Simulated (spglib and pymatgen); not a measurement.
Space group P-62m (No. 189); a = b = 7.755 Å, c = 3.737 Å, α = β = 90.00°, γ = 120.00°

| atom | site | symmetry | x | y | z |
|---|---|---|---|---|---|
| Er | 3g | m2m | 0.4016 | 0.4016 | 0.5000 |
| Tl | 3f | m2m | 0.0000 | 0.2694 | 0.0000 |
| Pd | 2c | -6.. | 0.3333 | 0.6667 | 0.0000 |
| Pd | 1b | -62m | 0.0000 | 0.0000 | 0.5000 |

Task: Do the factor-group analysis of the Γ-point phonons.

Result: Point group -6m2, 9 atoms in the primitive cell, 27 modes. Γ = 2A1' + 2A2' + 7E' + A1'' + 4A2'' + 2E''. Acoustic: E' + A2''. IR active: 6E' + 3A2''. Raman active: 2A1' + 6E' + 2E''. Silent: 2A2' + A1''. (Labels as in phonopy's character tables, standard setting.)

Coordinates from mp-30609 of the Materials Project (computed, not measured). Analysis: spglib and pymatgen, 0.01 Å.
